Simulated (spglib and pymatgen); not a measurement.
```cif
data_Br4Cl4Cr2Rb4
_chemical_formula_sum 'Rb4 Cr2 Br4 Cl4'
_space_group_name_H-M_alt 'I4/mmm'
_space_group_IT_number 139
_space_group_name_Hall '-I 4 2'
_cell_length_a 5.08189
_cell_length_b 5.08189
_cell_length_c 17.16342
_cell_angle_alpha 90.000
_cell_angle_beta 90.000
_cell_angle_gamma 90.000
loop_
_atom_site_label
_atom_site_type_symbol
_atom_site_symmetry_multiplicity
_atom_site_Wyckoff_symbol
_atom_site_fract_x
_atom_site_fract_y
_atom_site_fract_z
_atom_site_occupancy
Rb1 Rb 4 e 0.00000 0.00000 0.36446 1
Cr1 Cr 2 a 0.00000 0.00000 0.00000 1
Br1 Br 4 e 0.00000 0.00000 0.15314 1
Cl1 Cl 4 c 0.00000 0.50000 0.00000 1
```

Q: What layers does a cut along (100) meet, and what is the surface unit cell?

A: Surface mesh 5.082 Å × 17.163 Å, angle 90.0°, area 87.22 Å². The stacking repeats (up to a lateral shift) every 2.541 Å. Layers (atoms within 0.1 Å grouped), per mesh:

```csv
layer,height (Å),atoms,gap to next (Å)
1,0.00,Br2 Cl2 Cr Rb2,2.54
```

Coordinates from mp-1025321 of the Materials Project (computed, not measured). Worked out with spglib and pymatgen to 0.01 Å.
